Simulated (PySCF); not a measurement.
Gas-phase reaction: GaCl3 + 2 H2 = GaH2Cl + 2 HCl

Method: PySCF energies plus ideal-gas RRHO corrections (1 bar). † marks an energy on the PBE0/def2-TZVP geometry and frequencies; other levels use their own. All species are closed-shell singlets. Ga: all electrons, no relativistic terms. GaH2Cl: computed as isolated molecules; such fragments, hydroxides, amides, oligomers or adducts are transient or little studied in the gas. The harmonic model lacks anharmonicity and excited electronic states, which grow with temperature; levels with a mode under 35 cm⁻¹ are left out.

ΔH° and ΔS° at 298 K: BLYP/def2-TZVP† 181 kJ, 52 J/K; HF/def2-TZVP† 186 kJ, 52 J/K; PBE/def2-SVP 189 kJ, 50 J/K.

Task: With the heat capacities included, give log10 K (1 bar) at 600, 1400, 1600, 2000, 2500 K from BLYP/def2-TZVP†, HF/def2-TZVP†, PBE/def2-SVP.

Result: 
```tsv
T (K)	BLYP/def2-TZVP†	HF/def2-TZVP†	PBE/def2-SVP
600	-13.3	-13.7	-14.1
1400	-4.7	-4.9	-5.1
1600	-3.9	-4.1	-4.3
2000	-2.8	-2.9	-3.1
2500	-1.9	-2.0	-2.2
```
